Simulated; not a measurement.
System: cyanogen, C2N2, net charge 0, singlet state. 
Coordinates optimised at B3LYP-D3(BJ)/def2-TZVP:
SMILES: C(C#N)#N
```xyz
4

N      0.0000     0.0000    -1.8403
C      0.0000     0.0000    -0.6880
C      0.0000     0.0000     0.6880
N      0.0000     0.0000     1.8403
```

Basis-set convergence of Hartree-Fock and CCSD correlation energies (hartree) with the program. Correlated levels leave the core frozen unless marked. Spin-orbit coupling is left out. No relativistic terms.

The Hartree-Fock reference is unstable (checked in the largest basis), which strains HF and MP2. 

```tsv
basis	functions	E(HF)	E(corr, CCSD)
aug-cc-pVDZ	92	-184.61115	-0.57523
aug-cc-pVTZ	184	-184.65140	-0.67324
aug-cc-pVQZ	320	-184.66183	-0.70410
```

Extrapolating the two largest sets (X = 3 and 4) as X^-3: E(corr) = (64·(-0.70410) - 27·(-0.67324))/37 = -0.7266 Eh, an estimate of the basis-set limit. The largest set recovers 96.9 % of it, the smallest 79.2 %.
